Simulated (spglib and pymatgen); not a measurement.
The cell below is in an arbitrary setting: basis, origin, orientation and order of atoms are not standard.

```
CELL_PARAMETERS angstrom
      3.87399    -2.58121     7.19160
      1.46714    -0.54339    -5.43855
      0.07193     1.69095     2.79476
ATOMIC_POSITIONS crystal
  S  0.94077 0.91553 0.96245
  S  0.44077 0.08220 0.96245
  Ti 0.69077 0.99887 0.96245
  Ti 0.19077 0.49887 0.96245
```

Task: Find the space group, the conventional cell and the occupied Wyckoff positions.

Result: Hexagonal, point group 6/mmm, Pearson symbol hP4, NiAs type structure; the primitive cell holds 4 atoms. Sites, in one of the equivalent choices of origin:

Space group P6₃/mmc (No. 194); a = b = 3.267 Å, c = 6.431 Å, α = β = 90.00°, γ = 120.00°

| atom | site | symmetry | x | y | z |
|---|---|---|---|---|---|
| Ti | 2a | -3m. | 0.0000 | 0.0000 | 0.0000 |
| S | 2c | -6m2 | 0.3333 | 0.6667 | 0.2500 |

The structure is the DFT-relaxed one (GGA, GGA+U or r2SCAN) of Materials Project entry mp-554462. Worked out with spglib and pymatgen to 0.01 Å.
